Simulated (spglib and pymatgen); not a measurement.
Cs in P6₃/mmc

Space group P6₃/mmc (No. 194); a = 5.566 Å, b = 5.566 Å, c = 18.522 Å, α = 90.00°, β = 90.00°, γ = 120.00°

| atom | site | symmetry | x | y | z |
|---|---|---|---|---|---|
| Cs | 2a | -3m. | 0.0000 | 0.0000 | 0.0000 |
| Cs | 2c | -6m2 | 0.3333 | 0.6667 | 0.2500 |

In a 2×2×2 supercell of the conventional cell, repeated periodically, the Cs atom at (0.0000, 0.0000, 0.0000) of the first cell is replaced by Sc; no atom relaxes.

**Question.** Which space group has the crystal after this change?

**Answer.** Trigonal, point group -3m (order 12, from 24), Pearson symbol hP32. (No energy is implied.) Sites in one of the equivalent settings:

Space group P-3m1 (No. 164); a = 11.132 Å, b = 11.132 Å, c = 37.043 Å, α = 90.00°, β = 90.00°, γ = 120.00°

```json
[
 {"atom": "Sc", "site": "1a", "symmetry": "-3m.", "x": "0.0000", "y": "0.0000", "z": "0.0000"},
 {"atom": "Cs", "site": "1b", "symmetry": "-3m.", "x": "0.0000", "y": "0.0000", "z": "0.5000"},
 {"atom": "Cs", "site": "3e", "symmetry": ".2/m.", "x": "0.0000", "y": "0.5000", "z": "0.0000"},
 {"atom": "Cs", "site": "3f", "symmetry": ".2/m.", "x": "0.5000", "y": "0.5000", "z": "0.5000"},
 {"atom": "Cs", "site": "2c", "symmetry": "3m.", "x": "0.0000", "y": "0.0000", "z": "0.2500"},
 {"atom": "Cs", "site": "6i", "symmetry": ".m.", "x": "0.5000", "y": "0.5000", "z": "0.2500"},
 {"atom": "Cs", "site": "6i", "symmetry": ".m.", "x": "0.1667", "y": "0.3333", "z": "0.1250"},
 {"atom": "Cs", "site": "6i", "symmetry": ".m.", "x": "0.3333", "y": "0.1667", "z": "0.3750"},
 {"atom": "Cs", "site": "2d", "symmetry": "3m.", "x": "0.6667", "y": "0.3333", "z": "0.1250"},
 {"atom": "Cs", "site": "2d", "symmetry": "3m.", "x": "0.3333", "y": "0.6667", "z": "0.3750"}
]
```

Coordinates from mp-639727 of the Materials Project (computed, not measured). (spglib and pymatgen; tolerance 0.01 Å.)
